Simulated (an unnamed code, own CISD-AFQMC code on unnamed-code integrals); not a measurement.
H2B2, SMILES `B=B` (lower triplet) (charge 0, multiplicity 3). The linear singlet lies higher and needs more than one determinant, so no gap is given.

Cartesian coordinates (Å):
```xyz
4

B     -0.7521     0.0208     0.2071
B      0.7521    -0.0219     0.2657
H     -1.9226     0.0558     0.1617
H      1.9226    -0.0547     0.3113
```
Charge 0, spin multiplicity 3.

Frozen-core correlation energies in cc-pVDZ at a geometry from B3LYP-D3(BJ)/def2-TZVP, on an HF energy of -50.42594 Ha (<S^2> = 2.01). Wave-function levels are from the unnamed code, the walk from an own CISD-AFQMC code on the unnamed code integrals (time step 0.005/Ha, trial state from CCSD amplitudes, largest double 0.08).

```csv
level,correlation energy (mHa)
MP2,-125.5
CCSD,-155.1
CCSD(T),-159.3
CCSDT(Q),-160.4
```

Question: What correlation energy does phaseless AFQMC give, and where does it lie among these levels?

Answer: -159.8 ± 0.1 mHa (one standard error). AFQMC minus each level: MP2 -34.3 mHa, CCSD -4.7 mHa, CCSD(T) -0.5 mHa, CCSDT(Q) +0.7 mHa.
